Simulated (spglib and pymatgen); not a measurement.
# LiFeF4: a form to analyse

The cell below is in an arbitrary setting: basis, origin, orientation and order of atoms are not standard.

```yaml
crystal:
  lattice:
    - [-6.04244, 1.70051, -3.50510]
    - [4.87698, 3.35495, -4.18971]
    - [-1.93847, 0.19343, -5.11683]
  atoms:
    - { symbol: F, position: [0.36275, 0.36749, 0.14701] }
    - { symbol: F, position: [0.08775, 0.59249, 0.08493] }
    - { symbol: F, position: [0.58087, 0.07152, 0.11342] }
    - { symbol: F, position: [0.48555, 0.38846, 0.50260] }
    - { symbol: F, position: [0.16861, 0.57152, 0.52568] }
    - { symbol: F, position: [0.70367, 0.09249, 0.46901] }
    - { symbol: F, position: [0.89781, 0.88846, 0.09034] }
    - { symbol: F, position: [0.97867, 0.86749, 0.53109] }
    - { symbol: Fe, position: [0.03321, 0.22999, 0.80801] }
    - { symbol: Fe, position: [0.03321, 0.72999, 0.80801] }
    - { symbol: Li, position: [0.53321, 0.72999, 0.80801] }
    - { symbol: Li, position: [0.53321, 0.22999, 0.80801] }
```

Question: Determine the space group and list the independent atoms.

Answer: Monoclinic, point group 2/m, Pearson symbol mP12; the primitive cell holds 12 atoms. Sites, in one of the equivalent choices of origin:

Space group P2₁/c (No. 14); a = 5.475 Å, b = 4.660 Å, c = 5.557 Å, α = 90.00°, β = 114.53°, γ = 90.00°

```csv
atom,site,symmetry,x,y,z
Li,2d,-1,0.5000,0.0000,0.5000
Fe,2a,-1,0.0000,0.0000,0.0000
F,4e,1,0.1469,0.2061,0.3415
F,4e,1,0.3315,0.8080,0.1375
```

The structure is the DFT-relaxed one (GGA, GGA+U or r2SCAN) of Materials Project entry mp-776164. (spglib and pymatgen; tolerance 0.01 Å.)
